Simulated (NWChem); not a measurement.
Two isomers of C₃H₇FSi, each optimised at B3LYP/6-31G* with NWChem. Flexible species stand in one conformer each, which need not be the lowest. Pople sets run with spherical d functions.

A: C/C=C/[SiH2]F
B: C=C(F)C[SiH3]

Which is lower in energy, by how much, and how do their other properties compare?

A is lower by 45.1 kcal/mol in electronic energy; with zero-point energies, B − A = 42.9 kcal/mol.
|  | A | B |
|---|---|---|
| highest occupied level (eV) | -7.40 | -6.69 |
| orbital gap (eV) | 6.87 | 7.20 |
| dipole (D) | 2.45 | 1.48 |
| highest harmonic frequency (cm⁻¹) | 3140 | 3287 |
| zero-point energy (kcal/mol) | 57.3 | 55.1 |
